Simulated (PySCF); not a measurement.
Gas-phase reaction: 5 SiO2 + (H2SiO)3 ⇌ Si2O(OH)6 + 2 Si3O3

Method: PySCF energies (xtb for GFN2) plus ideal-gas RRHO corrections (1 bar). † marks an energy on the PBE0/def2-TZVP geometry and frequencies; other levels use their own. 6-31G* has spherical d functions here. All species are closed-shell singlets. B3LYP is the form with VWN-RPA correlation. (H2SiO)3, Si2O(OH)6, Si3O3: computed as isolated molecules; such fragments, hydroxides, amides, oligomers or adducts are transient or little studied in the gas.

| level | ΔH°(298 K), kJ |
|---|---|
| B3LYP/def2-TZVP† | (withheld) |
| BLYP/def2-TZVP† | -1136 |
| GFN2-xTB | 272 |
| HF/6-31G* | -1628 |
| LDA/def2-TZVP† | (withheld) |

Question: Complete the blanks.

Answer: 
- B3LYP/def2-TZVP†, ΔH°(298 K), kJ: -1312
- LDA/def2-TZVP†, ΔH°(298 K), kJ: -1478
